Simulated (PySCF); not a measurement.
Gas-phase reaction: 3 N2H2 + 2 Si → 2 HSiNH2 + 2 N2

Energies from PySCF, thermal terms from the rigid-rotor harmonic-oscillator model, ideal gas at 1 bar. † marks an energy on the PBE0/def2-TZVP geometry and frequencies; other levels use their own. MP2 and CCSD(T) freeze the core. 6-31G* has spherical d functions here. Open shells (unrestricted): Si (multiplicity 3, electronic degeneracy 9); the rest are closed-shell singlets. Spin-orbit splitting is ignored; it lowers the true energy and changes the entropy of Si. HSiNH2: computed as isolated molecules; such fragments, hydroxides, amides, oligomers or adducts are transient or little studied in the gas. MP2 isn't extrapolated to the basis-set limit; its ΔH°(298 K) is -1275.3 kJ in def2-SVP and -1319.8 kJ in def2-TZVPP. CCSD(T) isn't extrapolated to the basis-set limit; its ΔH°(298 K) is -1213.2 kJ in def2-SVP and -1263.2 kJ in def2-TZVPP. The harmonic model lacks anharmonicity and excited electronic states, which grow with temperature; levels with a mode under 35 cm⁻¹ are left out. Internal rotation in HSiNH2 is treated as a harmonic vibration of one conformer, which makes the entropy rough.

```tsv
level	ΔE electronic, kJ	ΔH°(298 K), kJ	ΔS°(298 K), J/K	ΔG°(1200 K), kJ
BLYP/def2-TZVP†	-1214	-1236	-118	-1107
CCSD(T)/def2-TZVPP†	-1241	-1263	-118	-1134
HF/6-31G*	-1091	-1120	-119	-991
M06-2X/def2-TZVP†	-1289	-1311	-118	-1182
MP2/def2-SVP†	-1253	-1275	-118	-1147
PBE/def2-SVP	-1181	-1200	-117	-1072
PBE0/def2-TZVP	-1206	-1229	-118	-1100
r2SCAN/def2-TZVP†	-1233	-1255	-118	-1126
ωB97M-V/def2-TZVP†	-1276	-1298	-118	-1170
```
ΔH° is lowest at M06-2X/def2-TZVP† and highest at HF/6-31G*. No reference value is set beside these.
